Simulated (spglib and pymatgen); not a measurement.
# Ta$_{4}$CrSe$_{8}$: one structure

Space group P6₃/mmc (No. 194); a = 6.9381 Å, b = 6.9381 Å, c = 12.8658 Å, α = 90.00°, β = 90.00°, γ = 120.00°

| atom | site | symmetry | x | y | z |
|---|---|---|---|---|---|
| Ta | 2b | -6m2 | 0.0000 | 0.0000 | 0.2500 |
| Ta | 6h | mm2 | 0.5096 | 0.0192 | 0.2500 |
| Cr | 2a | -3m. | 0.0000 | 0.0000 | 0.0000 |
| Se | 4f | 3m. | 0.6667 | 0.3333 | 0.1151 |
| Se | 12k | .m. | 0.1682 | 0.3363 | 0.1223 |

Primitive lattice vectors (Å):
```
 6.9381   0.0000   0.0000
-3.4690   6.0086   0.0000
 0.0000   0.0000  12.8658
```

Give the reciprocal lattice vectors (with 2π) and the volume of the Brillouin zone.

rows in 1/Å:
```
0.9056  0.5229  0.0000
0.0000  1.0457  0.0000
0.0000  0.0000  0.4884
```

Zone volume 0.4625 Å⁻³.

Reduce the Γ-centred 4×4×2 Monkhorst–Pack mesh by symmetry and time reversal: how many points are left?

8 of 32.

Structure: Materials Project mp-1208377, relaxed with DFT. By spglib and pymatgen, symprec 0.01 Å.
